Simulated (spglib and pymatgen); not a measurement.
Space group P4/mbm (No. 127); a = b = 7.8355 Å, c = 3.6909 Å, α = β = γ = 90.00°

```json
[
 {"atom": "Er", "site": "4h", "symmetry": "m.2m", "x": "0.1696", "y": "0.3304", "z": "0.5000"},
 {"atom": "In", "site": "2a", "symmetry": "4/m..", "x": "0.0000", "y": "0.0000", "z": "0.0000"},
 {"atom": "Au", "site": "4g", "symmetry": "m.2m", "x": "0.3712", "y": "0.1288", "z": "0.0000"}
]
```

Q: How many optical modes are there at Γ, of which symmetry, and which show in IR and Raman spectra?

A: Point group 4/mmm, 10 atoms in the primitive cell, 30 modes. Γ = 2A1g + 2A2g + 2B1g + 2B2g + 2Eg + A1u + 3A2u + 2B1u + 6Eu. Acoustic: A2u + Eu. IR active: 2A2u + 5Eu. Raman active: 2A1g + 2B1g + 2B2g + 2Eg. Silent: 2A2g + A1u + 2B1u. (Labels as in phonopy's character tables, standard setting.)

Coordinates from mp-1079059 of the Materials Project (computed, not measured). By spglib and pymatgen, symprec 0.01 Å.
